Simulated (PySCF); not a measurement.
Gas-phase reaction: ZrCl₂(OH)₂ + ClO = ZrCl₃OH + H + O₂

Computed with PySCF and rigid-rotor harmonic-oscillator thermochemistry at 1 bar. † marks an energy on the PBE0/def2-TZVP geometry and frequencies; other levels use their own. Open shells (unrestricted): ClO (multiplicity 2), H (multiplicity 2), O₂ (multiplicity 3); the rest are closed-shell singlets. Spin-orbit splitting is ignored; it lowers the true energy and changes the entropy of ClO. Zr: scalar-relativistic def2 core potential, no spin-orbit coupling. ZrCl₂(OH)₂, ZrCl₃OH: computed as isolated molecules; such fragments, hydroxides, amides, oligomers or adducts are transient or little studied in the gas.

```csv
level,"ΔH°(298 K), kJ"
M06-2X/def2-TZVP†,___
PBE/def2-SVP,173
PBE0/def2-TZVP,211
LDA/def2-TZVP†,261
ωB97M-V/def2-TZVP†,___
ωB97X-V/def2-TZVP†,___
```

Q: Fill in the missing entries.

A: 
- M06-2X/def2-TZVP†, ΔH°(298 K), kJ: 225
- ωB97M-V/def2-TZVP†, ΔH°(298 K), kJ: 231
- ωB97X-V/def2-TZVP†, ΔH°(298 K), kJ: 218
